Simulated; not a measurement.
# Random alloy of the MnP-type NiSi-NiGe line, x = 0.375 (64 atoms): relaxation and levels of theory

After relaxation, how do forces and pressure change with k-mesh and functional?

Calculated with an electronic-structure code: Kohn-Sham DFT, PBE, PAW (set soft_2), plane waves; cutoff 420 eV, k-mesh 2×3×2, fermi-dirac smearing of 0.1 eV.

**The cell**

The cell holds 64 atoms: 32 Ni, 20 Si and 12 Ge. Cell: a = 10.553 Å, b = 6.782 Å, c = 11.425 Å, α = 90.0°, β = 90.0°, γ = 90.0°. It derives from SiNi (MnP-type NiSi-NiGe) and NiGe, repeated 2×2×2. MnP-type NiSi-NiGe: 64 atoms, 12 of 32 Si sites given to Ge at random, cell and internal coordinates interpolated linearly between the end members (Vegard's rule); not relaxed, displaced by a Gaussian of 0.02 Å. Lattice constants are starting values near those of PBE.

Cell and atoms were relaxed with PBE. The walk converged after 6 steps by the program's count, with a largest force component of 0.00139 eV/Å; it began at an r.m.s. force component of 0.36 eV/Å. The edges went from 10.553, 6.782, 11.425 to 10.660, 6.652, 11.542 Å, and the volume from 12.777 to 12.789 Å³ an atom (+0.1 %).

The input of the reference single point:

```yaml
crystal:
  lattice:
    - [10.66044, -0.00084, -0.0015]
    - [-0.00054, 6.65178, -0.00207]
    - [-0.00162, -0.00349, 11.54233]
  atoms:
    - { symbol: Ni, position: [0.00426, 0.10684, 0.09666] }
    - { symbol: Ni, position: [0.24296, 0.35668, 0.34722] }
    - { symbol: Ni, position: [0.50323, 0.36908, 0.40582] }
    - { symbol: Ni, position: [0.24966, 0.11713, 0.15479] }
    [... 58 atom lines left out ...]
    - { symbol: Si, position: [0.91013, 0.87322, 0.71233] }
    - { symbol: Si, position: [0.84152, 0.62759, 0.96402] }
kpoints:
  mp_grid: { grid: [2, 3, 2] }
hamiltonian:
  xc: pbe
scf:
  occupations: { method: fermi_dirac, width: 0.1 }
output:
  forces: true
  stress: true
  populations: true
  dos:
    method: { smearing: { sigma: 0.08 } }
    de: 0.05
    projected: { site_lists: { Ge: [Ge], Ni: [Ni], Si: [Si] } }
  eigenvalues: true
  write_density: true
  write_potential: true
  volumetric_format: npy
```

**Levels of theory**

Single points at the relaxed geometry:

| functional | k-mesh | pressure (GPa) | r.m.s. force component (eV/Å) | SCF cycles | time |
| --- | --- | --- | --- | --- | --- |
| PBE | 2×3×2 | 0.01 | 0.001 | 9 | 5.4 s |
| PBE | 3×4×3 | 0.11 | 0.008 | 9 | 9.9 s |
| r2SCAN | 2×3×2 | -4.92 | 0.053 | 17 | 11 s |
| PBEsol | 2×3×2 | -6.23 | 0.029 | 10 | 11 s |

Cutoffs: 420 eV for PBE and PBEsol; 500 eV for r2SCAN.

**Findings**

Every run has partly filled levels at the Fermi energy. Against the reference the pressure changes with r2SCAN by -4.9 GPa and PBEsol by -6.2 GPa; a negative change means a smaller volume than PBE would take. The denser mesh moves the energy by +5.5 meV/atom and the pressure by +0.10 GPa.

Limits: All single points share the geometry relaxed with PBE. One random arrangement of the atoms on their sites. The main run has no spin polarisation, so moments on Ni can't form in it, and no Hubbard term.

Wall times in the study that this comes from, which may hold more runs than are used here (Si5Ni8Ge3, 64 atoms), all on 1 × NVIDIA H100 80GB HBM3 with 6 threads of AMD EPYC 7R13 (Zen 3), shared host:

| run | level | k-mesh | cutoff | wall time |
| --- | --- | --- | --- | --- |
| SCF | PBE | 2×3×2 | 420 eV | 7.8 s |
| cell relaxation | PBE | 2×3×2 | 420 eV | 23 s |
| SCF and DOS | PBE | 2×3×2 | 420 eV | 5.4 s |
| SCF and DOS | PBE | 3×4×3 | 420 eV | 9.9 s |
| SCF and DOS | r2SCAN | 2×3×2 | 500 eV | 11 s |
| SCF and DOS | PBEsol | 2×3×2 | 420 eV | 11 s |

[Logs are printed without paths, hosts, clocks, repeated set-up lines and the standing remarks that a program may print on its own settings, such as how far it seeks lower states.]

[Hosts, paths, dates, database ids (printed as entryN), source tags and the programs' standing remarks are cut or masked in the printed files.]
